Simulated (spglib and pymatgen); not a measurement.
This cell was written in a non-standard basis with a shifted origin.

```
CELL_PARAMETERS angstrom
      8.23921     3.02417     6.19080
      0.62939    -5.15481     8.33780
      5.72185     3.29205    -1.71121
ATOMIC_POSITIONS crystal
  F  0.21166 0.62613 0.38722
  F  0.76082 0.85565 0.31758
  F  0.26082 0.85565 0.31758
  F  0.30998 0.08517 0.24794
  F  0.76082 0.35565 0.81758
  F  0.26082 0.35565 0.81758
  F  0.25262 0.08517 0.80530
  F  0.26902 0.62613 0.82986
  Ge 0.65435 0.34886 0.66726
  Ge 0.14077 0.36244 0.19442
  Ge 0.86729 0.36244 0.96790
  Ge 0.38087 0.34886 0.44074
```

Problem. Determine the space group and list the independent atoms.

Solution. Orthorhombic, point group mmm, Pearson symbol oP12; the primitive cell holds 12 atoms. Sites, in one of the equivalent choices of origin:

Space group Pnma (No. 62); a = 8.298 Å, b = 5.257 Å, c = 4.344 Å, α = β = γ = 90.00°

```json
[
 {"atom": "Ge", "site": "4c", "symmetry": ".m.", "x": "0.1133", "y": "0.2500", "z": "0.2568"},
 {"atom": "F", "site": "4c", "symmetry": ".m.", "x": "0.2213", "y": "0.7500", "z": "0.4795"},
 {"atom": "F", "site": "4a", "symmetry": "-1", "x": "0.0000", "y": "0.0000", "z": "0.0000"}
]
```

Structure: Materials Project mp-1095292, relaxed with DFT. Analysis: spglib and pymatgen, 0.01 Å.
